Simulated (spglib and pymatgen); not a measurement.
# Zn7H10(SO9)2: one structure

This cell was written in a non-standard basis with a shifted origin.

```cif
data_H10O18S2Zn7
_chemical_formula_sum 'H10 O18 S2 Zn7'
_space_group_name_H-M_alt 'P 1'
_space_group_IT_number 1
_cell_length_a 9.02970
_cell_length_b 5.57188
_cell_length_c 14.93647
_cell_angle_alpha 106.955
_cell_angle_beta 37.490
_cell_angle_gamma 86.341
loop_
_space_group_symop_operation_xyz
  'x, y, z'
loop_
_atom_site_label
_atom_site_type_symbol
_atom_site_fract_x
_atom_site_fract_y
_atom_site_fract_z
_atom_site_occupancy
H1 H 0.57544 0.45926 0.37119 1
H2 H 0.06414 0.58946 0.13739 1
H3 H 0.24594 0.18166 0.24719 1
H4 H 0.39144 0.10416 0.69569 1
H5 H 0.91864 0.66696 0.68889 1
H6 H 0.04064 0.77156 0.36119 1
H7 H 0.16604 0.00196 0.58019 1
H8 H 0.73464 0.31186 0.01339 1
H9 H 0.26944 0.99956 0.02339 1
H10 H 0.14404 0.76916 0.80439 1
O1 O 0.00784 0.83746 0.44639 1
O2 O 0.34134 0.15176 0.25679 1
O3 O 0.98034 0.26496 0.29629 1
O4 O 0.01884 0.81986 0.92259 1
O5 O 0.30224 0.93366 0.93819 1
O6 O 0.29124 0.95126 0.46199 1
O7 O 0.64804 0.30246 0.78609 1
O8 O 0.60174 0.15396 0.48779 1
O9 O 0.96874 0.61936 0.12779 1
O10 O 0.48484 0.64176 0.55139 1
O11 O 0.34504 0.17156 0.78729 1
O12 O 0.70834 0.61716 0.89679 1
O13 O 0.96504 0.59956 0.59729 1
O14 O 0.32974 0.50616 0.08829 1
O15 O 0.66204 0.46866 0.59849 1
O16 O 0.82524 0.12936 0.83319 1
O17 O 0.69124 0.46926 0.09459 1
O18 O 0.61884 0.30186 0.28999 1
S1 S 0.62314 0.38786 0.90599 1
S2 S 0.68694 0.38326 0.47859 1
Zn1 Zn 0.69474 0.77096 0.04489 1
Zn2 Zn 0.61534 0.00016 0.33969 1
Zn3 Zn 0.03234 0.19436 0.50219 1
Zn4 Zn 0.65504 0.88556 0.69229 1
Zn5 Zn 0.98094 0.22686 0.03659 1
Zn6 Zn 0.32914 0.54426 0.34799 1
Zn7 Zn 0.27774 0.57676 0.88239 1
```

**Question.** Determine the space group and list the independent atoms.

**Answer.** Triclinic, point group -1, Pearson symbol aP37; the primitive cell holds 37 atoms. Sites, in one of the equivalent choices of origin:

Space group P-1 (No. 2); a = 5.5719 Å, b = 8.1662 Å, c = 9.0297 Å, α = 67.10°, β = 86.34°, γ = 85.51°

| atom | site | symmetry | x | y | z |
|---|---|---|---|---|---|
| Zn | 1d | -1 | 0.5000 | 0.0000 | 0.0000 |
| Zn | 2i | 1 | 0.0011 | 0.1901 | 0.8128 |
| Zn | 2i | 1 | 0.5030 | 0.6557 | 0.3298 |
| Zn | 2i | 1 | 0.0328 | 0.3526 | 0.3923 |
| H | 2i | 1 | 0.2715 | 0.1121 | 0.6011 |
| H | 2i | 1 | 0.6052 | 0.3211 | 0.4007 |
| H | 2i | 1 | 0.7171 | 0.6689 | 0.0545 |
| H | 2i | 1 | 0.7152 | 0.0034 | 0.7398 |
| H | 2i | 1 | 0.2412 | 0.5549 | 0.1458 |
| S | 2i | 1 | 0.7886 | 0.2137 | 0.1818 |
| O | 2i | 1 | 0.8231 | 0.0938 | 0.0868 |
| O | 2i | 1 | 0.7246 | 0.3960 | 0.0707 |
| O | 2i | 1 | 0.6029 | 0.1409 | 0.3111 |
| O | 2i | 1 | 0.0271 | 0.2045 | 0.2578 |
| O | 2i | 1 | 0.2040 | 0.2303 | 0.5941 |
| O | 2i | 1 | 0.3186 | 0.5977 | 0.5615 |
| O | 2i | 1 | 0.3022 | 0.2459 | 0.8931 |
| O | 2i | 1 | 0.3090 | 0.9050 | 0.2150 |
| O | 2i | 1 | 0.2017 | 0.5645 | 0.2508 |

Structure: Materials Project mp-1195318, relaxed with DFT. Worked out with spglib and pymatgen to 0.01 Å.
